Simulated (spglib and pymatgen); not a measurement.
**Li₂AgF₆ in P4₂/mnm**

Space group P4₂/mnm (No. 136); a = b = 4.7387 Å, c = 8.8695 Å, α = β = γ = 90.00°

```csv
atom,site,symmetry,x,y,z
Li,4e,2.mm,0.0000,0.0000,0.1584
Ag,2b,m.mm,0.0000,0.0000,0.5000
F,8j,..m,0.1907,0.1907,0.3357
F,4f,m.2m,0.1901,0.1901,0.0000
```

### Question
How many optical modes are there at Γ, of which symmetry, and which show in IR and Raman spectra?

### Answer
Point group 4/mmm, 18 atoms in the primitive cell, 54 modes. Γ = 4A1g + 2A2g + 2B1g + 4B2g + 6Eg + A1u + 5A2u + 5B1u + B2u + 9Eu. Acoustic: A2u + Eu. IR active: 4A2u + 8Eu. Raman active: 4A1g + 2B1g + 4B2g + 6Eg. Silent: 2A2g + A1u + 5B1u + B2u. (Labels as in phonopy's character tables, standard setting.)

The structure is the DFT-relaxed one (GGA, GGA+U or r2SCAN) of Materials Project entry mp-765413. By spglib and pymatgen, symprec 0.01 Å.
